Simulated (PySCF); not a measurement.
Gas-phase reaction: GeCl₃ = GeCl₂ + Cl

Computed with PySCF (xtb for GFN2) and rigid-rotor harmonic-oscillator thermochemistry at 1 bar. † marks an energy on the PBE0/def2-TZVP geometry and frequencies; other levels use their own. MP2 and CCSD(T) freeze the core. Open shells (unrestricted): GeCl₃ (multiplicity 2), Cl (multiplicity 2, electronic degeneracy 6); the rest are closed-shell singlets. GFN2 has no spin-polarisation term. Spin-orbit splitting is ignored; it lowers the true energy and changes the entropy of Cl. Ge: all electrons, no relativistic terms. GeCl₃: computed as isolated molecules; such fragments, hydroxides, amides, oligomers or adducts are transient or little studied in the gas. MP2 isn't extrapolated to the basis-set limit; its ΔH°(298 K) is 203.7 kJ in def2-SVP and 223.4 kJ in def2-TZVPP. CCSD(T) isn't extrapolated to the basis-set limit. The harmonic model lacks anharmonicity and excited electronic states, which grow with temperature; levels with a mode under 35 cm⁻¹ are left out.

```csv
level,"ΔE electronic, kJ","ΔH°(298 K), kJ","ΔS°(298 K), J/K","ΔG°(800 K), kJ"
CCSD(T)/def2-SVP†,183,181,128,79
GFN2-xTB,169,167,118,74
M06-2X/def2-TZVP†,230,227,128,126
MP2/def2-TZVPP†,226,223,128,122
PBE0/def2-QZVP†,213,211,128,110
LDA/def2-TZVP†,262,260,128,159
ωB97M-V/def2-TZVP†,207,205,128,104
ωB97X-V/def2-TZVP†,212,210,128,108
```
ΔH° is lowest at GFN2-xTB and highest at LDA/def2-TZVP†. No reference value is set beside these.
